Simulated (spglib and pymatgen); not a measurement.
Space group Pnma (No. 62); a = 8.563 Å, b = 4.167 Å, c = 11.017 Å, α = 90.00°, β = 90.00°, γ = 90.00°

```json
[
 {"atom": "Bi", "site": "4c", "symmetry": ".m.", "x": "0.3836", "y": "0.2500", "z": "0.3673"},
 {"atom": "Se", "site": "4c", "symmetry": ".m.", "x": "0.1816", "y": "0.2500", "z": "0.0403"},
 {"atom": "Br", "site": "4c", "symmetry": ".m.", "x": "0.0250", "y": "0.7500", "z": "0.3039"}
]
```

The cell is strained by -2 % along [100]; perpendicular directions and fractional coordinates are kept.

Which space group has the crystal after this change?

Orthorhombic, point group mmm (order 8, from 8), Pearson symbol oP12. (No energy is implied.) Sites in one of the equivalent settings:

Space group Pnma (No. 62); a = 8.3915 Å, b = 4.1669 Å, c = 11.0165 Å, α = 90.00°, β = 90.00°, γ = 90.00°

```tsv
atom	site	symmetry	x	y	z
Bi	4c	.m.	0.3836	0.2500	0.3673
Se	4c	.m.	0.1816	0.2500	0.0403
Br	4c	.m.	0.0250	0.7500	0.3039
```

Structure: Materials Project mp-569707, relaxed with DFT. Analysis: spglib and pymatgen, 0.01 Å.
